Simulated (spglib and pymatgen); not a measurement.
AsPPt: a form to analyse

```
CELL_PARAMETERS angstrom
      5.91059     0.00000     0.00000
      0.00000     5.91059     0.00000
      0.00000     0.00000     5.91059
ATOMIC_POSITIONS crystal
  P  0.88540 0.11460 0.61460
  P  0.61460 0.88540 0.11460
  P  0.38540 0.38540 0.38540
  P  0.11460 0.61460 0.88540
  As 0.11286 0.88714 0.38714
  As 0.38714 0.11286 0.88714
  As 0.61286 0.61286 0.61286
  As 0.88714 0.38714 0.11286
  Pt 0.49086 0.50914 0.00914
  Pt 0.00914 0.49086 0.50914
  Pt 0.99086 0.99086 0.99086
  Pt 0.50914 0.00914 0.49086
```

Q: Give the reciprocal lattice vectors (with 2π) and the volume of the Brillouin zone.

A: rows in 1/Å:
```
1.0630  0.0000  0.0000
0.0000  1.0630  0.0000
0.0000  0.0000  1.0630
```

Zone volume 1.201 Å⁻³.

Q: How many irreducible k-points remain of a Γ-centred 8×8×8 mesh, with time reversal?

A: 45 of 512.

Q: Which high-symmetry points and path would a band plot use?

A: One answer among several that fit: the path of Hinuma et al. (seekpath, lattice type cP1): Γ–X, X–M, M–Γ, Γ–R, R–X, R–M, M–X_1.

```json
[
 {"point": "Γ", "k1": "0.0000", "k2": "0.0000", "k3": "0.0000"},
 {"point": "X", "k1": "0.0000", "k2": "0.5000", "k3": "0.0000"},
 {"point": "M", "k1": "0.5000", "k2": "0.5000", "k3": "0.0000"},
 {"point": "R", "k1": "0.5000", "k2": "0.5000", "k3": "0.5000"},
 {"point": "X_1", "k1": "0.5000", "k2": "0.0000", "k3": "0.0000"}
]
```

Structure: Materials Project mp-1228792, relaxed with DFT. Worked out with spglib and pymatgen to 0.01 Å.
